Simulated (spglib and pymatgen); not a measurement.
```cif
data_Cs2Fe8K2S12
_chemical_formula_sum 'K2 Cs2 Fe8 S12'
_space_group_name_H-M_alt 'Amm2'
_space_group_IT_number 38
_space_group_name_Hall 'A 2 -2'
_cell_length_a 5.18182
_cell_length_b 9.19320
_cell_length_c 11.46811
_cell_angle_alpha 90.000
_cell_angle_beta 90.000
_cell_angle_gamma 90.000
loop_
_atom_site_label
_atom_site_type_symbol
_atom_site_symmetry_multiplicity
_atom_site_Wyckoff_symbol
_atom_site_fract_x
_atom_site_fract_y
_atom_site_fract_z
_atom_site_occupancy
K1 K 2 b 0.50000 0.50000 0.82967 1
Cs1 Cs 2 a 0.00000 0.00000 0.67048 1
Fe1 Fe 8 f 0.24951 0.36159 0.49896 1
S1 S 4 d 0.00000 0.22741 0.39682 1
S2 S 4 e 0.50000 0.26370 0.10608 1
S3 S 2 a 0.00000 0.00000 0.10542 1
S4 S 2 b 0.50000 0.50000 0.39277 1
```

Question: Compute the powder pattern for Fe Kα radiation (λ = 1.93735 Å).

Answer: Simulated powder pattern, Fe Kα, λ = 1.93735 Å (kinematic, ideal powder, no thermal factors, no anomalous dispersion; the 30 strongest lines at most, above 1 %, up to 2θ = 90°):

```json
[
 {"2θ (°)": "15.52", "d (Å)": "7.173", "I/Imax (%)": "75", "hkl": "(011)"},
 {"2θ (°)": "19.45", "d (Å)": "5.734", "I/Imax (%)": "53", "hkl": "(002)"},
 {"2θ (°)": "21.55", "d (Å)": "5.182", "I/Imax (%)": "6.9", "hkl": "(100)"},
 {"2θ (°)": "26.67", "d (Å)": "4.200", "I/Imax (%)": "25", "hkl": "(111)"},
 {"2θ (°)": "29.19", "d (Å)": "3.845", "I/Imax (%)": "6.8", "hkl": "(102)"},
 {"2θ (°)": "31.34", "d (Å)": "3.586", "I/Imax (%)": "20", "hkl": "(022)"},
 {"2θ (°)": "31.86", "d (Å)": "3.530", "I/Imax (%)": "64", "hkl": "(013)"},
 {"2θ (°)": "32.72", "d (Å)": "3.439", "I/Imax (%)": "5.2", "hkl": "(120)"},
 {"2θ (°)": "38.20", "d (Å)": "2.961", "I/Imax (%)": "20", "hkl": "(031)"},
 {"2θ (°)": "38.35", "d (Å)": "2.949", "I/Imax (%)": "100", "hkl": "(122)"},
 {"2θ (°)": "38.79", "d (Å)": "2.917", "I/Imax (%)": "13", "hkl": "(113)"},
 {"2θ (°)": "44.28", "d (Å)": "2.571", "I/Imax (%)": "11", "hkl": "(131)"},
 {"2θ (°)": "45.43", "d (Å)": "2.509", "I/Imax (%)": "10.0", "hkl": "(104)"},
 {"2θ (°)": "46.85", "d (Å)": "2.437", "I/Imax (%)": "22", "hkl": "(211)"},
 {"2θ (°)": "48.44", "d (Å)": "2.361", "I/Imax (%)": "19", "hkl": "(202)"},
 {"2θ (°)": "54.01", "d (Å)": "2.133", "I/Imax (%)": "13", "hkl": "(042)"},
 {"2θ (°)": "59.58", "d (Å)": "1.950", "I/Imax (%)": "12", "hkl": "(231)"},
 {"2θ (°)": "60.52", "d (Å)": "1.922", "I/Imax (%)": "27", "hkl": "(204)"},
 {"2θ (°)": "63.68", "d (Å)": "1.836", "I/Imax (%)": "17", "hkl": "(035)"},
 {"2θ (°)": "65.39", "d (Å)": "1.793", "I/Imax (%)": "20", "hkl": "(044)+(106)"},
 {"2θ (°)": "66.91", "d (Å)": "1.757", "I/Imax (%)": "18", "hkl": "(233)"},
 {"2θ (°)": "68.58", "d (Å)": "1.719", "I/Imax (%)": "26", "hkl": "(240)"},
 {"2θ (°)": "69.73", "d (Å)": "1.695", "I/Imax (%)": "5.1", "hkl": "(144)"},
 {"2θ (°)": "70.03", "d (Å)": "1.688", "I/Imax (%)": "14", "hkl": "(215)"},
 {"2θ (°)": "72.06", "d (Å)": "1.647", "I/Imax (%)": "5.0", "hkl": "(242)"},
 {"2θ (°)": "76.99", "d (Å)": "1.556", "I/Imax (%)": "12", "hkl": "(322)"},
 {"2θ (°)": "77.95", "d (Å)": "1.540", "I/Imax (%)": "6.4", "hkl": "(117)"},
 {"2θ (°)": "83.23", "d (Å)": "1.459", "I/Imax (%)": "6.1", "hkl": "(226)"},
 {"2θ (°)": "85.78", "d (Å)": "1.423", "I/Imax (%)": "8.3", "hkl": "(162)"},
 {"2θ (°)": "87.89", "d (Å)": "1.396", "I/Imax (%)": "5.5", "hkl": "(253)"}
]
```

Coordinates from mp-1225963 of the Materials Project (computed, not measured). Worked out with spglib and pymatgen to 0.01 Å.
